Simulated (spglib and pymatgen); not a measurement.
```yaml
crystal:
  lattice:
    - [3.72046, 0.00000, 0.00000]
    - [-1.86023, 3.22201, 0.00000]
    - [0.00000, 0.00000, 7.14827]
  atoms:
    - { symbol: Nb, position: [0.00000, 0.00000, 0.00000] }
    - { symbol: Te, position: [0.66667, 0.33333, 0.74563] }
    - { symbol: Te, position: [0.33333, 0.66667, 0.25437] }
```

Task: Give the reciprocal lattice vectors (with 2π) and the volume of the Brillouin zone.

Result: rows in 1/Å:
```
1.6888  0.9750  0.0000
0.0000  1.9501  0.0000
0.0000  0.0000  0.8790
```

Zone volume 2.895 Å⁻³.

Task: Reduce the Γ-centred 12×12×4 Monkhorst–Pack mesh by symmetry and time reversal: how many points are left?

Result: 69 of 576.

The structure is the DFT-relaxed one (GGA, GGA+U or r2SCAN) of Materials Project entry mp-1018150. (spglib and pymatgen; tolerance 0.01 Å.)
